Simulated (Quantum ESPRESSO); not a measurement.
```xyz
10
Lattice="0.0000 5.8889 6.0673 5.8889 0.0000 6.0673 5.8889 5.8889 0.0000" Properties=species:S:1:pos:R:3 pbc="T T T"
Cs     8.8333     8.8333     9.1010
Cs     2.9444     2.9444     3.0337
Rb     5.8889     5.8889     6.0673
Sc     0.0000     0.0000     0.0000
Br     2.6463     5.8889     6.0673
Br     9.1315     5.8889     6.0673
Br     5.8889     2.6463     6.0673
Br     5.8889     9.1315     6.0673
Br     5.8889     5.8889     2.6904
Br     5.8889     5.8889     9.4443
```
The cell was made here from a computed Materials Project entry: strained by +2 % along the cube axis and by -1 % across it, atoms relaxed (PBE without dispersion, pw.x of a modified build of Quantum ESPRESSO, symmetry kept). The parent is Cs2RbScBr6 in Fm-3m; whether this form has been observed was not checked. Stability against distortions was not tested. The run has no spin polarisation.

A lattice sum over point charges, one formal value an element (Cs +1, Rb +1, Sc +3, Br -1), with no Sternheimer factor, costs far less than a self-consistent run. Taken along the main axis of each site's self-consistent tensor, it gives:

| site | V along that axis, point charges (a.u.) |
|---|---|
| Rb (atom 3) | 0.002 |
| Sc (atom 4) | 0.002 |
| Br1 (atoms 5, 6, 7, 8) | 0.042 |
| Br2 (atoms 9, 10) | 0.038 |

Q: How do the values of PBE PAW (JTH datasets; density from pw.x of Quantum ESPRESSO, gradients reconstructed from it by a script) compare?

A: 
```tsv
site	Vzz, PAW (a.u.)	PAW over point charges
Rb	0.147	–
Sc	0.084	–
Br1	1.142	27
Br2	1.241	33
```
  Cores are frozen. Against all-electron runs on small test molecules, this scheme's |Vzz| missed by −11 % on Sc, −5 % on Br. Rb had no test against all-electron runs.
